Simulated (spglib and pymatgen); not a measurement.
The cell below is in an arbitrary setting: basis, origin, orientation and order of atoms are not standard.

```xyz
2
Lattice="-2.0758 -2.6803 -5.4535 4.1516 0.0000 0.0000 2.0758 -2.6803 0.0000" Properties=species:S:1:pos:R:3 pbc="T T T"
Pb    -0.9642    -3.0631    -4.9573
Sb     1.1116    -3.0631    -2.2306
```

Q: Find the space group, the conventional cell and the occupied Wyckoff positions.

A: Orthorhombic, point group mmm, Pearson symbol oS4; the primitive cell holds 2 atoms. Sites, in one of the equivalent choices of origin:

Space group Cmmm (No. 65); a = 4.1516 Å, b = 5.3607 Å, c = 5.4535 Å, α = β = γ = 90.00°

| atom | site | symmetry | x | y | z |
|---|---|---|---|---|---|
| Sb | 2c | mmm | 0.0000 | 0.5000 | 0.5000 |
| Pb | 2a | mmm | 0.0000 | 0.0000 | 0.0000 |

Coordinates from mp-1219460 of the Materials Project (computed, not measured). (spglib and pymatgen; tolerance 0.01 Å.)
